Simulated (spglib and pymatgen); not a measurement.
## Lu3Ge3Ir2 in Cmcm

Space group Cmcm (No. 63); a = 4.2554 Å, b = 10.1921 Å, c = 14.0105 Å, α = 90.00°, β = 90.00°, γ = 90.00°

| atom | site | symmetry | x | y | z |
|---|---|---|---|---|---|
| Lu | 8f | m.. | 0.0000 | 0.5845 | 0.1101 |
| Lu | 4c | m2m | 0.0000 | 0.1440 | 0.7500 |
| Ge | 8f | m.. | 0.0000 | 0.1221 | 0.5353 |
| Ge | 4c | m2m | 0.0000 | 0.1522 | 0.2500 |
| Ir | 8f | m.. | 0.0000 | 0.3002 | 0.1031 |

All Lu atoms are moved by 0.15 Å along [010], the rest is kept.

What space group results, and how do the sites split?

Orthorhombic, point group mm2 (order 4, from 8), Pearson symbol oS32. (No energy is implied.) Sites in one of the equivalent settings:

Space group Amm2 (No. 38); a = 14.0105 Å, b = 4.2554 Å, c = 10.1921 Å, α = β = γ = 90.00°

| atom | site | symmetry | x | y | z |
|---|---|---|---|---|---|
| Lu | 4c | .m. | 0.1399 | 0.0000 | 0.5992 |
| Lu | 4c | .m. | 0.3601 | 0.0000 | 0.4302 |
| Lu | 2b | mm2 | 0.5000 | 0.5000 | 0.6587 |
| Lu | 2a | mm2 | 0.0000 | 0.0000 | 0.8707 |
| Ge | 4c | .m. | 0.2853 | 0.0000 | 0.1221 |
| Ge | 4c | .m. | 0.2147 | 0.0000 | 0.8779 |
| Ge | 2a | mm2 | 0.0000 | 0.0000 | 0.1522 |
| Ge | 2b | mm2 | 0.5000 | 0.5000 | 0.3478 |
| Ir | 4c | .m. | 0.3531 | 0.0000 | 0.6998 |
| Ir | 4c | .m. | 0.1469 | 0.0000 | 0.3002 |

Structure: Materials Project mp-30235, relaxed with DFT. (spglib and pymatgen; tolerance 0.01 Å.)
